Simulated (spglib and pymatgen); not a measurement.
**Nb₆Co₇: a form to analyse**

A powder of Nb₆Co₇ is trigonal.

Simulated powder pattern, Cu Kα, λ = 1.54184 Å (kinematic, ideal powder, no thermal factors, no anomalous dispersion; the 18 strongest lines at most, above 1 %, up to 2θ = 90°):

```
2θ (°)  I/Imax (%)
------  ----------
34.62           11
36.70           84
40.49           65
41.39           24
42.32          100
42.78           41
43.61           45
44.93           24
46.18           38
48.60           20
49.40           19
66.09           15
68.65           27
69.94           21
70.88           20
73.04           11
76.13           24
78.04           33
```

### Question
Assign Miller indices and find the cell.

### Answer
Centring R, a = 4.8977 Å, b = 4.8977 Å, c = 26.1769 Å, α = 90.00°, β = 90.00°, γ = 120.00°. Lines: 34.62° (0 1 -1 8), 36.70° (1 1 -2 0), 40.49° (1 0 -1 10), 41.39° (0 0 0 12), 42.32° (1 1 -2 6), 42.78° (0 2 -2 1), 43.61° (0 1 -1 11), 44.93° (0 2 -2 4), 46.18° (2 0 -2 5), 48.60° (1 1 -2 9), 49.40° (0 2 -2 7), 66.09° (3 0 -3 0), 68.65° (2 1 -3 10), 69.94° (3 0 -3 6)+(0 3 -3 6), 70.88° (1 2 -3 11), 73.04° (0 2 -2 16), 76.13° (1 1 -2 18), 78.04° (2 2 -4 0). The structure behind the pattern has space group R-3m, hexagonal axes (No. 166); the lines alone need not fix it.

Coordinates from mp-7250 of the Materials Project (computed, not measured). Worked out with spglib and pymatgen to 0.01 Å.
